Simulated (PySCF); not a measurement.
Gas-phase reaction: 2 PO + O2 → 2 PO2

Energies from PySCF (xtb for GFN2), thermal terms from the rigid-rotor harmonic-oscillator model, ideal gas at 1 bar. The comparison is the NASA 1993 polynomial table, which mixes measured and estimated data. After a fit of one offset per element over all species, the range-separated, M06-2X, PBE0/def2-QZVP and CCSD(T)/def2-TZVPP enthalpies, where run, lie to one side of the table for PO2 (+39 kJ/mol): a fault of the table's entry, another state or a shared error of the levels is possible; this was not checked at source. † marks an energy on the PBE0/def2-TZVP geometry and frequencies; other levels use their own. CCSD(T) freezes the core. Open shells (unrestricted): PO (multiplicity 2), O2 (multiplicity 3), PO2 (multiplicity 2). GFN2 has no spin-polarisation term. Spin-orbit splitting is ignored; it lowers the true energy and changes the entropy of PO. B3LYP is the form with VWN-RPA correlation. For this reaction the table lies outside the span of B3LYP, CCSD(T), M06-2X, MP2, PBE0, r2SCAN, ωB97M-V, ωB97X-V in their largest bases here; which side is off was not settled. CCSD(T) isn't extrapolated to the basis-set limit. The table's entry may be an old estimate for PO, PO2 (not checked at source).

```csv
level,"ΔH°(298 K), kJ"
table,-569.9
B3LYP/def2-TZVP†,___
CCSD(T)/def2-SVP†,-376.4
GFN2-xTB,___
PBE/def2-TZVP†,-513.6
PBE0/def2-TZVP,-495.6
r2SCAN/def2-TZVP†,___
LDA/def2-TZVP†,-585.9
ωB97M-V/def2-TZVP†,___
```

Q: Complete the blanks.

A: 
- B3LYP/def2-TZVP†, ΔH°(298 K), kJ: -486.4
- GFN2-xTB, ΔH°(298 K), kJ: -678.3
- r2SCAN/def2-TZVP†, ΔH°(298 K), kJ: -532.3
- ωB97M-V/def2-TZVP†, ΔH°(298 K), kJ: -498.4
